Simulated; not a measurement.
# Sc2NF2 monolayer: phonons and vibrational spectra, part 2 of 3

Wanted: phonon frequencies of Sc2NF2 monolayer and what follows from them.

DFT PBE, scalar-relativistic, plane waves, PAW; PAW set soft_1.

So far: The structure; Bringing the structure to rest.

## 2. Bringing the structure to rest (continued)

ELF in the ac plane at fractional y = 0.333, with atoms of Sc and F within 0.2 Å of it. It is the smooth field of the valence electrons, not physical close to the nuclei.

Ten even steps from '_' (0.00) to '@' (0.67), each cell a mean:
```
________________________________
________________________________
________________________________
________________________________
________________________________
________________________________
________________________________
________________________________
________________________________
________________________________
________________________________
________________________________
________________________________
________________________________
--..______::++%%@@@@@@@@@@@@%%**
....::::::..::==**########**++--
++**####**++==--::::::::::::::==
..::--==--..::**%%%%**++##@@##--
--**####**==::....::::--::......
__........______________________
________________________________
________________________________
________________________________
________________________________
```
Columns run along a (3.2 Å), rows up along c (33.2 Å). Atoms in or near the plane, at fractional coordinates: Sc at (0.67, 0.26), F at (0.67, 0.37).

## 3. Relaxing to small forces for the phonons

Phonons need a cell at rest on their own settings, so the relaxation is repeated with tight tolerances on forces and stress, using the mesh and the filling of the phonon run that follows.

Input file input.yaml:

```yaml
crystal:
  lattice:
    - [3.1969631163, 0.0, 0.0]
    - [-1.5984815581, 2.7686512737, 0.0]
    - [0.0, 0.0, 33.2]
  atoms:
    - { symbol: "N", position: [0.0, 0.0, 0.3012048193] }
    - { symbol: Sc, position: [0.3333333333, 0.6666666667, 0.3380549841] }
    - { symbol: Sc, position: [0.6666666667, 0.3333333333, 0.2643546545] }
    - { symbol: F, position: [0.6666666667, 0.3333333333, 0.373987441] }
    - { symbol: F, position: [0.3333333333, 0.6666666667, 0.2284221975] }
  periodic: [true, true, false]
kpoints:
  mp_grid: { grid: [12, 12, 1] }
hamiltonian:
  xc: pbe
  pseudopotentials: { kind: paw, paw: { folder: soft_1 } }
scf:
  occupations: { method: methfessel_paxton, width: 0.2 }
output:
  forces: true
  stress: true
  eigenvalues: true
  write_density: true
  write_potential: true
  elf: true
  volumetric_format: npy
relax:
  adjacent_minimum: "off"
  f_tol: 0.001
  max_steps: 60
  cell: { stress_2d_tol: 0.002 }
```

On the command line:

```
> dft run input.yaml --threads 4 --pin off --max-ram 16384MiB --backend cpu --events-out ev --progress --plain --runs-dir out
```

Numbers of over 12 decimals in the logs are rounded to 6 here.

Output:

```text
[...]
Crystal: 5 atoms, lattice volume = 293.862 Å³
Basis set: ecut = 420 eV, 5811 PW (Γ), exchange–correlation on 48×48×450 points (8 copies of the dense FFT grid, shifted against one another)
Bands: 26, of which v1, the nominal top of the filled ones, is band 21 counted from 1 (20 counted from 0)
Symmetry: 12 space group operations
[...]
k-points: 19 of 144
[...]
cell:  # Å, volume = 293.7874 Å³
    - [3.196555, -2.886382509092803e-11, 0]
    - [-1.598278, 2.768298, 0]
    - [0, 0, 33.2]
  atoms:
    - { symbol: N, position: [0, 0, 0.301205] }
    - { symbol: Sc, position: [0.333333, 0.666667, 0.338058] }
    - { symbol: Sc, position: [0.666667, 0.333333, 0.264351] }
    - { symbol: F, position: [0.666667, 0.333333, 0.373995] }
    - { symbol: F, position: [0.333333, 0.666667, 0.228414] }
[key lines of the parts left out:]
SCF converged after 6 iterations
Free energy (F): -6281.185790 eV
Fermi energy:    -3.802664 eV
P = ½ c Tr σ = -0.0000 N/m
```

It took 17 s on 4 threads of Arm Neoverse V1, shared host; peak memory 0.69 GiB; 65 s of CPU time.

Little changed from the start: no atom moved by 0.005 Å and no cell edge by 0.1 %.

Valence density in the ac plane at fractional y = 0.333, with atoms of Sc and F within 0.2 Å of it. It is the smooth field of the valence electrons, not physical close to the nuclei.

Ten steps, logarithmic in the rise over the least value, from '_' (0.00 × 1e0 e/Å³) to '@' (5.95 × 1e0 e/Å³), each cell a mean:
```
________________________________
________________________________
________________________________
________________________________
________________________________
________________________________
________________________________
________________________________
________________________________
________________________________
________________________________
________________________________
________________________________
________________________________
....______..::==**%%@@@@%%**==--
--------------==++##%%%%##**==--
--==========--------------------
------------==**%%@@@@@@@@%%**==
::----------::::--========--::::
________________________________
________________________________
________________________________
________________________________
________________________________
```
Columns run along a (3.2 Å), rows up along c (33.2 Å). Atoms in or near the plane, at fractional coordinates: Sc at (0.67, 0.26), F at (0.67, 0.37).

Electrostatic potential energy in the ac plane at fractional y = 0.333, with atoms of Sc and F within 0.2 Å of it. With pseudopotentials it is smooth inside the atoms' cores, unlike the true potential.

Ten even steps from '_' (-26 eV) to '@' (0 eV), each cell a mean:
```
@@@@@@@@@@@@@@@@@@@@@@@@@@@@@@@@
@@@@@@@@@@@@@@@@@@@@@@@@@@@@@@@@
@@@@@@@@@@@@@@@@@@@@@@@@@@@@@@@@
@@@@@@@@@@@@@@@@@@@@@@@@@@@@@@@@
@@@@@@@@@@@@@@@@@@@@@@@@@@@@@@@@
@@@@@@@@@@@@@@@@@@@@@@@@@@@@@@@@
@@@@@@@@@@@@@@@@@@@@@@@@@@@@@@@@
@@@@@@@@@@@@@@@@@@@@@@@@@@@@@@@@
@@@@@@@@@@@@@@@@@@@@@@@@@@@@@@@@
@@@@@@@@@@@@@@@@@@@@@@@@@@@@@@@@
@@@@@@@@@@@@@@@@@@@@@@@@@@@@@@@@
@@@@@@@@@@@@@@@@@@@@@@@@@@@@@@@@
@@@@@@@@@@@@@@@@@@@@@@@@@@@@@@@@
@@@@@@@@@@@@@@@@@@@@@@@@@@@@@@@@
@@@@@@@@@@@@@@%%**========++##@@
**++====++++**##++========++**##
####****########################
**##%%%%##**==..______________--
%%%%%%%%%%%%%%##**++++++++**##%%
@@@@@@@@@@@@@@@@@@@@@@@@@@@@@@@@
@@@@@@@@@@@@@@@@@@@@@@@@@@@@@@@@
@@@@@@@@@@@@@@@@@@@@@@@@@@@@@@@@
@@@@@@@@@@@@@@@@@@@@@@@@@@@@@@@@
@@@@@@@@@@@@@@@@@@@@@@@@@@@@@@@@
```
Columns run along a (3.2 Å; values clipped at the 3rd and 97th percentile), rows up along c (33.2 Å). Atoms in or near the plane, at fractional coordinates: Sc at (0.67, 0.26), F at (0.67, 0.37).

ELF in the ac plane at fractional y = 0.333, with atoms of Sc and F within 0.2 Å of it. It is the smooth field of the valence electrons, not physical close to the nuclei.

Values, 24 rows by 16 columns, each cell a mean:
```
0.00 0.00 0.00 0.00 0.00 0.00 0.00 0.00 0.00 0.00 0.00 0.00 0.00 0.00 0.00 0.00
0.00 0.00 0.00 0.00 0.00 0.00 0.00 0.00 0.00 0.00 0.00 0.00 0.00 0.00 0.00 0.00
0.00 0.00 0.00 0.00 0.00 0.00 0.00 0.00 0.00 0.00 0.00 0.00 0.00 0.00 0.00 0.00
0.00 0.00 0.00 0.00 0.00 0.00 0.00 0.00 0.00 0.00 0.00 0.00 0.00 0.00 0.00 0.00
0.00 0.00 0.00 0.00 0.00 0.00 0.00 0.00 0.00 0.00 0.00 0.00 0.00 0.00 0.00 0.00
0.00 0.00 0.00 0.00 0.00 0.00 0.00 0.00 0.00 0.00 0.00 0.00 0.00 0.00 0.00 0.00
0.00 0.00 0.00 0.00 0.00 0.00 0.00 0.00 0.00 0.00 0.00 0.00 0.00 0.00 0.00 0.00
0.00 0.00 0.00 0.00 0.00 0.00 0.00 0.00 0.00 0.00 0.00 0.00 0.00 0.00 0.00 0.00
0.00 0.00 0.00 0.00 0.00 0.00 0.00 0.00 0.00 0.00 0.00 0.00 0.00 0.00 0.00 0.00
0.00 0.00 0.00 0.00 0.00 0.00 0.00 0.00 0.00 0.00 0.00 0.00 0.00 0.00 0.00 0.00
0.00 0.00 0.00 0.00 0.00 0.00 0.00 0.00 0.00 0.00 0.00 0.00 0.00 0.00 0.00 0.00
0.00 0.00 0.00 0.00 0.00 0.00 0.00 0.00 0.00 0.00 0.00 0.00 0.00 0.00 0.00 0.00
0.00 0.00 0.00 0.00 0.00 0.00 0.00 0.00 0.00 0.00 0.00 0.00 0.00 0.00 0.00 0.00
0.01 0.00 0.00 0.00 0.00 0.01 0.02 0.03 0.04 0.06 0.06 0.06 0.06 0.05 0.03 0.02
0.24 0.07 0.01 0.01 0.04 0.18 0.38 0.54 0.64 0.67 0.65 0.65 0.67 0.65 0.58 0.45
0.12 0.11 0.15 0.16 0.14 0.13 0.19 0.32 0.44 0.50 0.50 0.50 0.50 0.47 0.37 0.22
0.37 0.43 0.47 0.47 0.45 0.39 0.30 0.21 0.16 0.15 0.16 0.16 0.16 0.16 0.20 0.28
0.12 0.18 0.26 0.28 0.21 0.13 0.18 0.43 0.60 0.55 0.42 0.39 0.51 0.61 0.51 0.25
0.27 0.40 0.48 0.49 0.43 0.32 0.19 0.11 0.12 0.17 0.20 0.20 0.18 0.13 0.09 0.13
0.05 0.08 0.09 0.09 0.08 0.06 0.04 0.02 0.01 0.00 0.00 0.00 0.00 0.00 0.01 0.03
0.00 0.00 0.00 0.00 0.00 0.00 0.00 0.00 0.00 0.00 0.00 0.00 0.00 0.00 0.00 0.00
0.00 0.00 0.00 0.00 0.00 0.00 0.00 0.00 0.00 0.00 0.00 0.00 0.00 0.00 0.00 0.00
0.00 0.00 0.00 0.00 0.00 0.00 0.00 0.00 0.00 0.00 0.00 0.00 0.00 0.00 0.00 0.00
0.00 0.00 0.00 0.00 0.00 0.00 0.00 0.00 0.00 0.00 0.00 0.00 0.00 0.00 0.00 0.00
```
Columns run along a (3.2 Å), rows up along c (33.2 Å). Atoms in or near the plane, at fractional coordinates: Sc at (0.67, 0.26), F at (0.67, 0.37).

The largest force component left is 0.44 meV/Å, within the tolerances set.

## 4. Zone-centre response

The zone centre comes first: it holds the modes that light can see, as far as symmetry allows. No field response is asked, since the mesh shows no gap.

input.yaml, the sections that differ from step 3:

```yaml
crystal:
  lattice:
    - [3.1965550673, 0.0, 0.0]
    - [-1.5982775336, 2.7682978929, 0.0]
    - [0.0, 0.0, 33.2]
  atoms:
    - { symbol: "N", position: [0.0, 0.0, 0.3012048193] }
    - { symbol: Sc, position: [0.3333333333, 0.6666666667, 0.3380581579] }
    - { symbol: Sc, position: [0.6666666667, 0.3333333333, 0.2643514806] }
    - { symbol: F, position: [0.6666666667, 0.3333333333, 0.3739954509] }
    - { symbol: F, position: [0.3333333333, 0.6666666667, 0.2284141877] }
  periodic: [true, true, false]
output:
  eigenvalues: true
phonons:
  method: dfpt
# kpoints, hamiltonian, scf: as in step 3
# relax: removed
```

Output:

```text
Warning: crystal.symmetry: narrowed to the stabiliser of the run's FFT grids — unitary ops 12 → 6. A phonons.method: dfpt run fills in the rows of the dynamical matrix that it does not solve by its symmetry operations, which is exact only for operations that map its FFT grids onto themselves: filled in by any other, the frequencies could depend on the order in which like atoms are typed, or, by more than the grids' own error, on where the crystal sits among the grids' points. Excluded: 6 operations. The run can therefore solve more perturbations, solve them on more k-points, or both, and cost more. [rest of the remark cut]
[...]
Crystal: 5 atoms, lattice volume = 293.787 Å³
Basis set: ecut = 420 eV, 5811 PW (Γ), exchange–correlation on 48×48×450 points (8 copies of the dense FFT grid, shifted against one another)
Bands: 26, of which v1, the nominal top of the filled ones, is band 21 counted from 1 (20 counted from 0)
Symmetry: 12 space group operations
k-points: 43 of 144 (irreducible under 2 space group operations, time reversal used)
[...]
SCF iter   1: F=—  HF=-6285.659242 eV  |F-HF|=—  |Δ(HF+E_count)|=         —  Δρ=6.38e-2  dr2=1.68e1  ethr=3.10e-3  ⟨swp⟩=10.0  Hψ=7308  notcnv=0
[...]
SCF iter  13: F=-6281.185790 eV  HF=-6281.185790 eV  |F-HF|=3.82e-11  |Δ(HF+E_count)|=  5.55e-11  S|Δr|=    0.00e0  Δρ=4.29e-8  dr2=3.12e-12  ethr=1.00e-12  ⟨swp⟩=18.7  Hψ=11399  notcnv=0
SCF 1 converged in 13 iterations: F = -6281.185790 eV  dr2 = 3.12e-12
[...]
DFPT response loops at Γ: preconditioner auto → none (partly filled bands, converged f_vac=0.777); β = 0.50; Broyden in place of MSR1
SCF converged after 13 iterations
[...]
Free energy (F): -6281.185790 eV
[...]
Internal energy: -6281.188251 eV  (E = F + TS)
E sigma→0 (E₀):  -6281.186405 eV
Entropy (-TS):   0.002461 eV (0.492 meV/atom)
Fermi energy:    -3.802665 eV
[...]
--- Band table (eV; the first three rows and the last of 43) ---
  k-point 0: bands = [... 17 lower, -8.2964, -7.3767, -7.3767, -2.9231, -2.9231, -2.7425, -1.7119 (-1.7119°), -1.6437, ... 1 higher]
  k-point 1: bands = [... 17 lower, -8.2522, -7.5683, -7.4162, -3.0917, -2.8117, -2.7066, -1.6275, -1.5942, ... 1 higher]
  k-point 2: bands = [... 17 lower, -8.1758, -7.9975, -7.5088, -3.5069, -2.5475, -2.5035, -1.6494, -1.5110, ... 1 higher]
  k-point 42: bands = [... 17 lower, -8.8075, -8.3167, -8.1096, -3.0899, -3.0743, -1.3600, -1.3236, -1.1366, ... 1 higher]
  ° read free of the cell's end (the report's vacuum.weakly_bound_levels)
--- Phonons (Γ-DFPT): 10 representative perturbations + reference, on 43 of 144 k-points (Σ response iterations 49) ---
  ASR residual: 4.091e-5 → 0.000e0 eV/Å²; symmetrization residual: 1.059e-5 eV/Å²
  The last average, over the group as it would stand without the narrowing to the FFT grids, took up to 1.615e-6 eV/Å² of the zone centre's force constants
  ASR residual per site (eV/Å²): 2.48e-5 4.03e-5 4.09e-5 3.58e-5 3.70e-5
  Γ frequencies (cm⁻¹): 0.00 0.00 0.00 167.91 167.91 262.88 274.43 274.43 276.46 276.46 424.07 487.39 504.38 504.38 547.11
  non-analytic LO–TO correction: not included (Born effective charges unavailable; polar crystals: no LO–TO splitting at Γ)
```

The job ended after 2.1 min (4 threads; peak memory 1.5 GiB; 8 min of CPU time).

In the SCF lines HF is the Harris–Foulkes energy and dr2 the Hartree energy of the density residual, in eV; the loop may stop once dr2 is under the threshold and the program's other checks hold. Hψ counts applications of the Hamiltonian.

Numbers from this step:

```yaml
sum_rule_residual_before_enforcement: 4.09e-5 eV/Å²
point_group: -3m
highest_optical_mode_at_the_zone_centre_no_lo_to_term: 547.1 cm⁻¹
lowest_optical_zone_centre_mode: 167.9 cm⁻¹
```

Patterns of degenerate modes are one choice out of their space. The modes at Γ (shares of kinetic energy by element, %):

| mode | frequency (cm⁻¹) | symmetry | N % | Sc % | F % |
| --- | --- | --- | --- | --- | --- |
| 1 | 0.0 | acoustic | 10 | 63 | 27 |
| 2 | 0.0 | acoustic | 10 | 63 | 27 |
| 3 | 0.0 | acoustic | 10 | 63 | 27 |
| 4 | 167.9 | Eg | 0 | 52 | 48 |
| 5 | 167.9 | Eg | 0 | 52 | 48 |
| 6 | 262.9 | A1g | 0 | 41 | 59 |
| 7 | 274.4 | Eu | 3 | 24 | 73 |
| 8 | 274.4 | Eu | 3 | 24 | 73 |
| 9 | 276.5 | Eg | 0 | 48 | 52 |
| 10 | 276.5 | Eg | 0 | 48 | 52 |
| 11 | 424.1 | A2u | 20 | 13 | 67 |
| 12 | 487.4 | A1g | 0 | 59 | 41 |
| 13 | 504.4 | Eu | 87 | 12 | 0 |
| 14 | 504.4 | Eu | 87 | 12 | 0 |
| 15 | 547.1 | A2u | 70 | 24 | 6 |

Displacements in mode 4 (167.9 cm⁻¹), the largest set to 1:
```
N1   0.00  0.00  0.00
Sc2 -0.67 -0.63  0.00
Sc3  0.67  0.63  0.00
F4  -1.00 -0.94  0.00
F5   1.00  0.94  0.00
```

Displacements in mode 12 (487.4 cm⁻¹), the largest set to 1:
```
N1   0.00  0.00  0.00
Sc2  0.00  0.00 -0.78
Sc3  0.00  0.00  0.78
F4   0.00  0.00  1.00
F5   0.00  0.00 -1.00
```

Before it was imposed, the acoustic sum rule was missed by 4.1e-5 eV/Å². Small misses are needed for a sound result but don't prove that mesh and cutoff are converged. The lowest optical mode is real, 168 cm⁻¹.

(Part 2 of 3 ends here.)

[Logs are printed without paths, hosts, clocks, repeated set-up lines and the standing remarks that a program may print on its own settings, such as how far it seeks lower states.]

[Hosts, paths, dates, database ids (printed as entryN), source tags and the programs' standing remarks are cut or masked in the printed files.]
